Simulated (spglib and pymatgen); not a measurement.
## Cs6Cr2O7: one structure

An unreduced description of a crystal follows.

```
Cs6Cr2O7
1.0
   -4.03259    -2.27596    -5.57277
   -7.27744   -13.80424    -7.73515
   -4.09532     3.55877    10.93041
Cr Cs O
4 12 14
Direct
  0.80014   0.75700   0.45403
  0.06734   0.25700   0.22123
  0.66874   0.50160   0.72123
  0.40154   0.00160   0.95403
  0.10704   0.08000   0.61413
  0.76594   0.90940   0.30203
  0.54674   0.21370   0.94243
  0.13174   0.84920   0.80203
  0.83714   0.71370   0.73283
  0.36184   0.17860   0.56113
  0.63174   0.54490   0.44243
  0.92214   0.04490   0.23283
  0.41484   0.67860   0.11413
  0.70294   0.34920   0.87323
  0.05404   0.58000   0.06113
  0.33714   0.40940   0.37323
  0.02524   0.05970   0.80593
  0.83524   0.34510   0.67103
  0.23444   0.12930   0.08763
  0.51154   0.76750   0.42653
  0.95734   0.49110   0.74873
  0.58864   0.55970   0.86933
  0.83374   0.26750   0.24873
  0.44364   0.19890   0.36933
  0.88024   0.69890   0.30593
  0.23444   0.62930   0.58763
  0.80044   0.41350   0.17103
  0.63364   0.91350   0.50423
  0.66844   0.84510   0.00423
  0.63514   0.99110   0.92653
```

Question: Find the space group, the conventional cell and the occupied Wyckoff positions.

Answer: Monoclinic, point group 2/m, Pearson symbol mP30; the primitive cell holds 30 atoms. Sites, in one of the equivalent choices of origin:

Space group P2₁/c (No. 14); a = 7.2455 Å, b = 9.8190 Å, c = 12.1699 Å, α = γ = 90.00°, β = 125.63°

| atom | site | symmetry | x | y | z |
|---|---|---|---|---|---|
| Cs | 4e | 1 | 0.0972 | 0.2144 | 0.2199 |
| Cs | 4e | 1 | 0.2968 | 0.5265 | 0.0493 |
| Cs | 4e | 1 | 0.4581 | 0.1452 | 0.0844 |
| Cr | 4e | 1 | 0.1730 | 0.8664 | 0.1277 |
| O | 2a | -1 | 0.0000 | 0.0000 | 0.0000 |
| O | 4e | 1 | 0.7668 | 0.4166 | 0.2158 |
| O | 4e | 1 | 0.0029 | 0.7183 | 0.0696 |
| O | 4e | 1 | 0.5764 | 0.3389 | 0.3618 |

Structure: Materials Project mp-1193081, relaxed with DFT. (spglib and pymatgen; tolerance 0.01 Å.)
